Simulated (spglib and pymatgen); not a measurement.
## CdH2O2 structure problem

Space group Cm (No. 8); a = 6.0740 Å, b = 11.3590 Å, c = 3.2717 Å, α = γ = 90.00°, β = 110.01°

| atom | site | symmetry | x | y | z |
|---|---|---|---|---|---|
| Cd | 4b | 1 | 0.0716 | 0.1380 | 0.0318 |
| H | 4b | 1 | 0.0150 | 0.3192 | 0.5160 |
| H | 2a | m | 0.1157 | 0.5000 | 0.4023 |
| H | 2a | m | 0.4222 | 0.0000 | 0.6535 |
| O | 4b | 1 | 0.4046 | 0.2466 | 0.4190 |
| O | 2a | m | 0.1038 | 0.5000 | 0.6929 |
| O | 2a | m | 0.1630 | 0.0000 | 0.6015 |

Problem. Which lines does a powder of this crystal give with Fe Kα radiation (λ = 1.93735 Å)?

Solution. Simulated powder pattern, Fe Kα, λ = 1.93735 Å (kinematic, ideal powder, no thermal factors, no anomalous dispersion; the 30 strongest lines at most, above 1 %, up to 2θ = 90°):

```csv
2θ (°),I/Imax (%),hkl
19.64,4.1,(020)
21.90,100,(110)
35.76,59,(130)
36.63,31,(-1 1 1)
36.73,21,(001)
39.69,33,(200)
39.89,12,(040)
44.16,17,(-2 0 1)
46.68,31,(-1 3 1)
49.00,14,(111)
54.64,4.0,(150)
55.34,31,(041)
57.34,16,(131)
57.53,18,(240)
60.79,8.4,(-3 1 1)
61.01,20,(-2 4 1)
62.17,5.7,(310)
64.88,8.8,(201)
68.18,8.6,(-3 3 1)
69.48,10,(330)
73.74,5.2,(-1 1 2)
74.45,6.6,(-2 0 2)
75.76,3.9,(260)
76.72,8.6,(170)
78.13,4.7,(002)
78.94,6.1,(241)
80.07,4.7,(-4 0 1)
80.59,4.7,(-1 3 2)
84.01,6.5,(-1 7 1)
87.97,4.5,(-2 4 2)
```

Structure: Materials Project mp-28508, relaxed with DFT. By spglib and pymatgen, symprec 0.01 Å.
